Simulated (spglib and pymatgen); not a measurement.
## Tm2Mn3Si5: a form to analyse

A powder of Tm2Mn3Si5 is tetragonal.

Simulated powder pattern, Cu Kα, λ = 1.54184 Å (kinematic, ideal powder, no thermal factors, no anomalous dispersion; the 18 strongest lines at most, above 1 %, up to 2θ = 90°):

```tsv
2θ (°)	I/Imax (%)
18.48	13
18.82	21
23.87	14
25.09	31
30.58	15
31.55	100
33.23	25
35.10	31
38.18	26
38.46	29
38.99	49
41.33	47
45.78	13
49.54	17
53.45	24
58.32	18
63.16	18
64.21	13
```

Index the lines and give the lattice centring and cell parameters.

Centring P, a = 10.5419 Å, b = 10.5419 Å, c = 5.3923 Å, α = 90.00°, β = 90.00°, γ = 90.00°. Lines: 18.48° (101), 18.82° (210), 23.87° (220), 25.09° (211), 30.58° (320), 31.55° (311), 33.23° (002), 35.10° (410), 38.18° (420), 38.46° (212), 38.99° (411), 41.33° (222), 45.78° (322), 49.54° (521), 53.45° (531), 58.32° (313), 63.16° (602), 64.21° (701). The structure behind the pattern has space group P4/mnc (No. 128); the lines alone need not fix it.

Structure: Materials Project mp-505330, relaxed with DFT. Analysis: spglib and pymatgen, 0.01 Å.
